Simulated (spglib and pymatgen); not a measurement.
# MnTlF4 in C2/c

```cif
data_F16Mn4Tl4
_chemical_formula_sum 'Mn4 Tl4 F16'
_space_group_name_H-M_alt 'C2/c'
_space_group_IT_number 15
_space_group_name_Hall '-C 2yc'
_cell_length_a 13.46464
_cell_length_b 5.40404
_cell_length_c 5.34607
_cell_angle_alpha 90.000
_cell_angle_beta 112.894
_cell_angle_gamma 90.000
loop_
_space_group_symop_operation_xyz
  'x, y, z'
  '-x, -y, -z'
  '-x, y, -z+1/2'
  'x, -y, z+1/2'
  'x+1/2, y+1/2, z'
  '-x+1/2, -y+1/2, -z'
  '-x+1/2, y+1/2, -z+1/2'
  'x+1/2, -y+1/2, z+1/2'
loop_
_atom_site_label
_atom_site_type_symbol
_atom_site_symmetry_multiplicity
_atom_site_Wyckoff_symbol
_atom_site_fract_x
_atom_site_fract_y
_atom_site_fract_z
_atom_site_occupancy
Mn1 Mn 4 c 0.25000 0.25000 0.00000 1
Tl1 Tl 4 e 0.00000 0.23219 0.25000 1
F1 F 8 f 0.39154 0.15282 0.10395 1
F2 F 8 f 0.21150 0.07031 0.67641 1
```

Q: How many optical modes are there at Γ, of which symmetry, and which show in IR and Raman spectra?

A: Point group 2/m, 12 atoms in the primitive cell, 36 modes. Γ = 7Ag + 8Bg + 10Au + 11Bu. Acoustic: Au + 2Bu. IR active: 9Au + 9Bu. Raman active: 7Ag + 8Bg. Silent: none. (Labels as in phonopy's character tables, standard setting.)

Structure: Materials Project mp-1102938, relaxed with DFT. Worked out with spglib and pymatgen to 0.01 Å.
